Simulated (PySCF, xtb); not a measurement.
B(H)(NCO)(OH) (CH2BNO2), SMILES O=C=NBO.

xtb 6.7.1 with GFN2-xTB at its own geometry gives an orbital gap of 5.28 eV and a dipole moment of 1.96 D.

Geometry optimised at B3LYP-D3(BJ)/def2-SVP. One conformer was computed; it need not be the lowest.

Task: What does B3LYP/def2-TZVP (PySCF) give? (Estimate from the structure and the level; the computed values follow.)

Result: gap 7.61 eV (levels -8.64 and -1.02 eV), dipole 1.26 D.
